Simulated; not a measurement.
# In2O3 (R-3c): the dielectric response by several routes, part 2 of 2

Wanted: ε∞ of In2O3 (R-3c) from perturbation theory, a sum over states and the RPA step of G0W0, with cost.

Linear response on LDA, plane waves, PAW. Known limits of the many-body steps: not at the basis limit; no spin-orbit coupling.

So far. Step 2 (Response to a homogeneous field): One over ε∞ averages 0.20, somewhat under the quarter of exact exchange in PBE0. Step 3 (Independent-particle spectrum): The sum gives ε∞ = 5.31 and 5.10 without local fields.

## (3) Independent-particle spectrum (continued)

Level of this step: independent-particle optics on LDA, plane waves, PAW.

Independent particles, no local fields, Gaussian width 0.2 eV. The ε₂ by photon energy; read off at these points:

| photon energy (eV) | xx=yy | zz |
| --- | --- | --- |
| 0.50 | 0 | 0 |
| 1.00 | 8.8e-4 | 1.1e-4 |
| 1.50 | 0.164 | 0.140 |
| 2.00 | 0.771 | 1.23 |
| 2.50 | 1.52 | 1.59 |
| 3.00 | 1.77 | 1.72 |
| 3.50 | 1.94 | 1.80 |
| 4.00 | 2.09 | 1.87 |
| 4.50 | 2.31 | 2.00 |
| 5.00 | 2.66 | 2.29 |
| 5.50 | 3.93 | 3.19 |
| 5.80 | 4.39 | 4.59 |
| 6.00 | 4.41 | 4.30 |
| 6.20 | 4.47 | 3.85 |
| 6.50 | 4.20 | 3.26 |
| 7.00 | 3.85 | 2.36 |
| 7.50 | 5.91 | 2.61 |
| 8.00 | 4.40 | 3.59 |
| 8.50 | 3.87 | 3.43 |
| 9.00 | 3.09 | 3.50 |
| 9.30 | 3.11 | 4.32 |
| 9.50 | 2.98 | 4.08 |
| 10.00 | 2.75 | 3.04 |
| 10.50 | 2.85 | 3.11 |
| 10.90 | 3.46 | 3.18 |
| 11.00 | 3.41 | 3.37 |
| 11.50 | 3.03 | 3.84 |
| 12.00 | 3.19 | 3.74 |
| 12.50 | 3.07 | 3.18 |
| 13.00 | 2.59 | 2.87 |
| 13.50 | 2.17 | 2.10 |
| 14.00 | 1.97 | 1.96 |
| 14.50 | 2.44 | 2.37 |
| 14.70 | 2.65 | 2.42 |
| 15.00 | 2.44 | 2.52 |
| 15.50 | 2.08 | 2.47 |
| 16.00 | 1.81 | 1.83 |
| 16.50 | 1.75 | 1.55 |
| 17.00 | 1.21 | 1.43 |
| 17.50 | 1.10 | 1.16 |
| 18.00 | 0.999 | 1.01 |
| 18.50 | 0.685 | 0.828 |
| 19.00 | 0.694 | 0.925 |
| 19.50 | 0.752 | 0.895 |
| 20.00 | 0.669 | 0.736 |
| 20.50 | 0.713 | 0.661 |
| 21.00 | 0.763 | 0.630 |
| 21.50 | 0.733 | 0.683 |
| 22.00 | 0.959 | 0.960 |
| 22.50 | 0.934 | 0.840 |
| 23.00 | 0.723 | 0.786 |
| 23.50 | 0.754 | 0.685 |
| 24.00 | 0.758 | 0.683 |
| 24.50 | 0.631 | 0.617 |
| 25.00 | 0.528 | 0.542 |

The loss function has structure finer than the step of the table below, so its rows give means over 1 eV, whole bins alone (the curve runs from 0 to 25 eV). Peaks (eV: height): xx=yy 18.6: 1.45, 24.5: 0.935; zz 18.4: 1.14, 19.8: 1.11, 23.4: 0.919.

Independent particles, no local fields, Gaussian width 0.2 eV. The loss function by photon energy; means over each step:

```csv
photon energy (eV),xx=yy,zz
1,7.3e-4,4.3e-4
2,0.0210,0.0313
3,0.0505,0.0597
4,0.0627,0.0697
5,0.0700,0.0740
6,0.111,0.136
7,0.130,0.161
8,0.191,0.144
9,0.269,0.173
10,0.276,0.242
11,0.258,0.220
12,0.287,0.262
13,0.391,0.365
14,0.442,0.449
15,0.409,0.388
16,0.537,0.542
17,0.764,0.715
18,1.07,1.00
19,1.13,0.974
20,0.897,1.07
21,0.733,0.815
22,0.667,0.684
23,0.840,0.835
24,0.842,0.832
```

## (4) RPA screening from the G0W0 run

Now the one-shot GW correction: screening in the RPA, then the self-energy of the levels asked for.

This step: G0W0 on LDA, plane waves, PAW.

Contents of input.yaml:

```yaml
crystal:
  lattice:
    - [2.7435, 1.5839604635, 4.8366666667]
    - [-2.7435, 1.5839604635, 4.8366666667]
    - [0.0, -3.167920927, 4.8366666667]
  atoms:
    - { symbol: In, position: [0.35731, 0.35731, 0.35731] }
    - { symbol: In, position: [0.14269, 0.14269, 0.14269] }
    - { symbol: In, position: [0.64269, 0.64269, 0.64269] }
    - { symbol: In, position: [0.85731, 0.85731, 0.85731] }
    - { symbol: O, position: [0.548, 0.952, 0.25] }
    - { symbol: O, position: [0.25, 0.548, 0.952] }
    - { symbol: O, position: [0.952, 0.25, 0.548] }
    - { symbol: O, position: [0.452, 0.048, 0.75] }
    - { symbol: O, position: [0.75, 0.452, 0.048] }
    - { symbol: O, position: [0.048, 0.75, 0.452] }
kpoints:
  mp_grid: { grid: [4, 4, 4] }
hamiltonian:
  xc: lda
scf:
  occupations: { method: fixed }
gw:
  n_empty_bands: 691
  ecut_chi: 180.0
  qp_bands: [v3, c3]
  qp_kpoints: band_edges
  screening: { model: contour_deformation }
```

Started as:

```bash
dft run input.yaml --threads 3 --pin off --max-ram 64512MiB --backend cuda --events-out ev --progress --plain --runs-dir out --devices 1 --max-vram 24GiB  # rebuilt from the run's record
```

Numbers of over 12 decimals in the logs are rounded to 6 here.

What it wrote:

```text
GPUs: using 1 of 1 available (devices: 1).
[...]
GPU FFT provider: cuFFT
GPU libraries: cuBLAS 13.8.2, cuFFT 12.4.0, cuSOLVER 12.3.4
Crystal: 10 atoms, lattice volume = 126.109 Å³
Basis set: ecut = 420 eV, 2453 PW (Γ)
Bands: 54, of which v1, the nominal top of the filled ones, is band 44 counted from 1 (43 counted from 0)
Symmetry: 12 space group operations
[...]
k-points: 13 of 64
[...]
12    43      8.3946   -26.8800     4.3611   -21.9071  0.7342     7.7736     7.7829  root
    12    44      8.3946   -26.8800     4.3611   -21.9071  0.7342     7.7736     7.7829  root
    12    45     12.8990   -13.4434    -3.8344   -18.1731  0.7851    13.8151    13.7944  root
    12    46     12.8990   -13.4434    -3.8344   -18.1731  0.7851    13.8151    13.7944  root
    12    47     15.5984   -13.3819    -5.2398   -19.8692  0.7664    16.8992    16.8459  root ?
[key lines of the parts left out:]
SCF converged after 7 iterations
Free energy (F): -25161.335771 eV
Fermi energy:    8.582943 eV
```

It took 37 s on 1 × NVIDIA H100 80GB HBM3 (shared by 3 runs) with 3 threads of AMD EPYC 7R13 (Zen 3), shared host; peak memory 2.9 GiB; 64 s of CPU time.

This step gave:

* bands summed: 735
* RPA ε∞ on this mesh (eigenvalues): 5.183, 5.319, 5.319
* plane waves in the screening matrix: 683
* G0W0 gap on the mesh: 2.456 eV
* k of the valence top: 0, 0, 0.25
* k of the conduction bottom: 0, 0, 0
* starting gap on the mesh: 1.184 eV
* least direct G0W0 gap on the computed points: 2.498 eV

The gap on the mesh goes from 1.18 eV to 2.46 eV, a correction of +1.27 eV. Between the two edge states, bare exchange in place of the xc potential would open the gap by 9.18 eV, and correlation takes back 7.91 eV.

Mean over the mesh in bins of 0.25 1/Å. Static inverse dielectric function, diagonal against length of q+G:

| length of q+G (Å⁻¹) | static inverse dielectric function, diagonal |
| --- | --- |
| 0.34 | 0.233 |
| 0.50 | 0.260 |
| 0.75 | 0.312 |
| 0.98 | 0.364 |
| 1.23 | 0.426 |
| 1.49 | 0.487 |
| 1.75 | 0.549 |
| 2.01 | 0.605 |
| 2.26 | 0.655 |
| 2.50 | 0.699 |
| 2.75 | 0.739 |
| 3.00 | 0.774 |
| 3.26 | 0.805 |
| 3.51 | 0.831 |
| 3.76 | 0.852 |
| 4.01 | 0.871 |
| 4.26 | 0.888 |
| 4.50 | 0.902 |
| 4.75 | 0.915 |
| 5.00 | 0.927 |
| 5.25 | 0.938 |
| 5.51 | 0.947 |
| 5.76 | 0.955 |
| 6.00 | 0.962 |
| 6.25 | 0.968 |
| 6.50 | 0.973 |
| 6.75 | 0.977 |

## (5) The values together

Times are wall times on 1 × NVIDIA H100 80GB HBM3 (shared by 3 runs) with 3 threads of AMD EPYC 7R13 (Zen 3), shared host, good to a factor of about two.

| method | mesh | ε∞, low | middle | high | mean | time |
| --- | --- | --- | --- | --- | --- | --- |
| perturbation theory (local fields and xc kernel) | 6×6×6 (response on 512 points) | 4.94 | 5.17 | 5.17 | 5.09 | 61 s |
| sum over states (no local fields) | 6×6×6 | 5.10 | 5.31 | 5.31 | 5.24 | 46 s |
| RPA with local fields, on the GW mesh | 4×4×4 | 5.18 | 5.32 | 5.32 | 5.27 | 37 s |

## (6) Summary of results

| Property | Result |
| --- | --- |
| perturbation theory (local fields and xc kernel) | 4.94, 5.17, 5.17 |
| sum over states (no local fields) | 5.10, 5.31, 5.31 |
| RPA with local fields, on the GW mesh | 5.18, 5.32, 5.32 |

In words: Mean Born effective charge: In1 3.35, O5 -2.23 e. Distinct peaks of the ε₂ (xx=yy) stand at 7.5 and 10.9 eV; the one at 7.5 eV is strongest. Distinct peaks of the loss function (xx=yy) stand at 18.6 and 24.5 eV; the one at 18.6 eV is strongest. The sum without local fields gives 5.24 in the mean against 5.09 by perturbation theory; local fields lower ε∞ and the xc kernel gives part of it back, though the sum also carries the error of its own mesh. The RPA values on the 4×4×4 mesh average 1.04 times those of perturbation theory (means 5.27 and 5.09). Without the xc kernel RPA should lie a little lower; it lies higher here. Perturbation theory sums its response on a denser mesh of its own, so the coarser sum of the GW run is the likely cause. LDA usually puts the gap too low, which tends to raise ε∞. Ions are clamped, so the lattice part of the static constant is not in these numbers.

[Paths, hosts, dates, memory and timing lines, banners, echoed tables and standing remarks are left out of the program output.]

[Logs are printed without paths, hosts, clocks, repeated set-up lines and the standing remarks that a program may print on its own settings, such as how far it seeks lower states.]

[Runs of the session that timed out or met a known fault of the program may be left out.]

[Cells called generated may have been cut or substituted from an entry of the Crystallography Open Database or the Materials Project.]

[Hosts, paths, dates, database ids (printed as entryN), source tags and the programs' standing remarks are cut or masked in the printed files.]
